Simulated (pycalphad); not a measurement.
**Phase fractions of W-13.3Al (at.%)**

Computed with pycalphad from the COST 507 light-alloy database (1999), at 1 atm. No gas phase is included, though pure Al would boil below 3050 K. These are 1990s assessments: newer ones move some temperatures and phases. Phase fractions are per mole of atoms. Kinetics are ignored, which matters at the lower temperatures.

| T (K) | bcc | liquid | AL2W | AL4W |
|---|---|---|---|---|
| 3050 | 0.829 | 0.171 | - | - |
| 2900 | 0.848 | 0.152 | - | - |
| 2750 | 0.862 | 0.138 | - | - |
| 2600 | 0.875 | 0.125 | - | - |
| 2450 | 0.888 | 0.112 | - | - |
| 2300 | 0.901 | 0.099 | - | - |
| 2150 | 0.916 | 0.084 | - | - |
| 2000 | 0.936 | 0.064 | - | - |
| 1850 | 0.953 | - | 0.047 | - |
| 1700 | 0.993 | - | 0.007 | - |
| 1475 | 1.000 | - | - | - |
| 1325 | 0.980 | - | - | 0.020 |
| 1175 | 0.952 | - | - | 0.048 |
| 1025 | 0.927 | - | - | 0.073 |
| 875 | 0.905 | - | - | 0.095 |
| 725 | 0.885 | - | - | 0.115 |
| 575 | 0.867 | - | - | 0.133 |

Database names, with the compositions (at.%) that they take in these runs: AL2W: Al 67 W 33; AL4W: Al 80 W 20.
